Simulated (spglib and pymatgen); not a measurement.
# Ti2VSe4: a form to analyse

Ti$_{2}$VSe$_{4}$: monoclinic, a = 13.5721 Å, b = 3.6316 Å, c = 6.3942 Å, α = 90.00°, β = 116.97°, γ = 90.00°.

**Question.** Give the spacings of the planes (101) and (1 -1 3) and the angle between them.

**Answer.** d(101) = 4.437 Å, d(1 -1 3) = 1.583 Å, angle between normals 28.2°; both lie in the zone [1 -2 -1].

**Question.** Compute d for (3 -2 1) and (031) and their interplanar angle.

**Answer.** d(3 -2 1) = 1.516 Å, d(031) = 1.184 Å, angle between normals 136.6°; both lie in the zone [-5 -3 9].

**Question.** Give the spacings of the planes (0 -1 3) and (100) and the angle between them.

**Answer.** d(0 -1 3) = 1.683 Å, d(100) = 12.096 Å, angle between normals 66.3°; both lie in the zone [031].

Coordinates from mp-1025203 of the Materials Project (computed, not measured). By spglib and pymatgen, symprec 0.01 Å.
